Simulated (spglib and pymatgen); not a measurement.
Simulated powder pattern, Fe Kα, λ = 1.93735 Å (kinematic, ideal powder, no thermal factors, no anomalous dispersion; the 14 strongest lines at most, above 1 %, up to 2θ = 90°):

| 2θ (°) | I/Imax (%) |
|---|---|
| 33.56 | 45 |
| 35.81 | 46 |
| 44.67 | 26 |
| 46.99 | 82 |
| 47.67 | 18 |
| 50.54 | 30 |
| 51.54 | 51 |
| 52.66 | 100 |
| 55.95 | 61 |
| 77.30 | 18 |
| 85.57 | 21 |
| 86.85 | 27 |
| 88.23 | 24 |
| 88.35 | 27 |

Which structure gives this pattern?
A) Ta5Si3, I4/mcm (No. 140), a = b = 9.9648 Å, c = 5.0981 Å, α = β = γ = 90.00°
B) V6Si5, Ibam (No. 72), a = 7.4475 Å, b = 15.8334 Å, c = 4.8021 Å, α = β = γ = 90.00°
C) SiSe2, P2₁/c (No. 14), a = 6.5028 Å, b = 17.3336 Å, c = 6.2540 Å, α = γ = 90.00°, β = 101.41°
D) Si5Rh4, P2₁/m (No. 11), a = 5.9420 Å, b = 3.5298 Å, c = 12.3426 Å, α = γ = 90.00°, β = 100.12°

A, Ta5Si3, I4/mcm (No. 140), a = b = 9.9648 Å, c = 5.0981 Å, α = β = γ = 90.00°

Other candidates: Si5Rh4, DFT-relaxed, Materials Project mp-568792; SiSe2, DFT-relaxed, Materials Project mp-1250007; V6Si5, DFT-relaxed, Materials Project mp-976.

Coordinates from mp-570287 of the Materials Project (computed, not measured). By spglib and pymatgen, symprec 0.01 Å.
